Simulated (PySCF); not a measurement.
Gas-phase reaction: 3 AlHCl2 ⇌ 2 AlCl2 + HCl + AlH2Cl

Energies from PySCF, thermal terms from the rigid-rotor harmonic-oscillator model, ideal gas at 1 bar. † marks an energy on the PBE0/def2-TZVP geometry and frequencies; other levels use their own. 6-31G* has spherical d functions here. Open shells (unrestricted): AlCl2 (multiplicity 2); the rest are closed-shell singlets. B3LYP is the form with VWN-RPA correlation. AlHCl2, AlH2Cl: computed as isolated molecules; such fragments, hydroxides, amides, oligomers or adducts are transient or little studied in the gas.

ωB97X-V/def2-TZVP† gives ΔH°(298 K) = 431 kJ.

Problem. What do BLYP/def2-TZVP†, B3LYP/6-31G*, PBE0/def2-TZVP give?

Solution. BLYP/def2-TZVP†: 377 kJ; B3LYP/6-31G*: 396 kJ; PBE0/def2-TZVP: 391 kJ. For scale, ΔH°(298 K) is 431 kJ at this level, 431 kJ at ωB97M-V/def2-TZVP†, and runs from 352 to 517 kJ over the 20 levels computed.
